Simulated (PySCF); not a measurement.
Stepwise substitution at one centre (Ge Br-OCH3). Gas-phase values, no solvent. One relaxed conformer stands for each flexible species; it need not be the lowest. Strings in code marks are SMILES.

The HOMO–LUMO gap from two functionals at the same geometries (PBE0-D3(BJ)/def2-SVP), both in PySCF: PBE-D3(BJ)/def2-TZVP and PBE0-D3(BJ)/def2-TZVP. 

| species | PBE-D3(BJ)/def2-TZVP (eV) | PBE0-D3(BJ)/def2-TZVP (eV) |
|---|---|---|
| 0 of 4 Br replaced by OCH3 | 3.76 | 5.91 |
| 1 of 4 Br replaced by OCH3 (`C[O][Ge]([Br])([Br])[Br]` (C–O–Ge–Br torsion 60°)) | 4.03 | 6.37 |
| 2 of 4 Br replaced by OCH3 | 4.51 | 7.00 |
| 3 of 4 Br replaced by OCH3 | 5.16 | 7.79 |
| 4 of 4 Br replaced by OCH3 (`C[O][Ge]([O]C)([O]C)[O]C`) | 5.62 | 8.32 |

Over these rows, drawn at random from the members with no instability flagged (it was tested for open shells, ions and some series alone), PBE minus PBE0-D3(BJ): mean -2.46 eV, from -2.70 eV to -2.14 eV.
